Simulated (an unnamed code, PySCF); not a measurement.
Gas-phase reaction (SMILES): CO[Si](O)(O)O + O (H2O) -> O[Si](O)(O)O [silicic acid] + CO (CH4O) [methanol]; water cleaves one Si-O bond, a model of a ligand-exchange step.

Each molecule is optimised on its own at B3LYP-D3(BJ)/def2-TZVP (unnamed code), one conformer each, not searched for the lowest. Cores are frozen in the correlated levels unless marked. No spin-orbit coupling. No relativistic terms. CBS(X,Y): correlation extrapolated as X^-3; Hartree-Fock from the larger set. The bracket is a focal-point correction in the basis named. Thermal terms are rigid-rotor harmonic-oscillator values from B3LYP-D3(BJ) frequencies (unnamed code or PySCF) at 298.15 K and 1 atm. 1 Eh = 627.5095 kcal/mol.

```csv
species,"E, RI-MP2/CBS(aug-cc-pV(T+d)Z,aug-cc-pV(Q+d)Z)+[CCSD(T)-MP2]/aug-cc-pV(T+d)Z (unnamed code) (Eh)","E, B3LYP-D3(BJ)/def2-TZVPD (unnamed code + dftd3) (Eh)",H - E (Eh)
CO[Si](O)(O)O,-631.64756,-632.51681,0.09575
O (H2O),-76.37791,-76.46738,0.02495
O[Si](O)(O)O,-592.40587,-593.19898,0.06559
CO (CH4O),-115.61566,-115.78119,0.05533
```

Work out ΔE and ΔH at 298.15 K at the first level, then ΔH at the second.


1. ΔE = [(-592.40587) + (-115.61566)] - [(-631.64756) + (-76.37791)] = 0.00394 Eh = 2.5 kcal/mol at RI-MP2/CBS(aug-cc-pV(T+d)Z,aug-cc-pV(Q+d)Z)+[CCSD(T)-MP2]/aug-cc-pV(T+d)Z.
2. The terms H - E add up to 0.00022 Eh, so ΔH = (0.00394 + (0.00022))×627.5095 = 2.6 kcal/mol.
3. At B3LYP-D3(BJ)/def2-TZVPD the same steps give ΔE = 2.5 and ΔH = 2.7 kcal/mol, a shift of +0.1 from the first level.
4. These values are not checked against measurement here, since the tables used lack a sound gas-phase enthalpy of formation for at least one species.
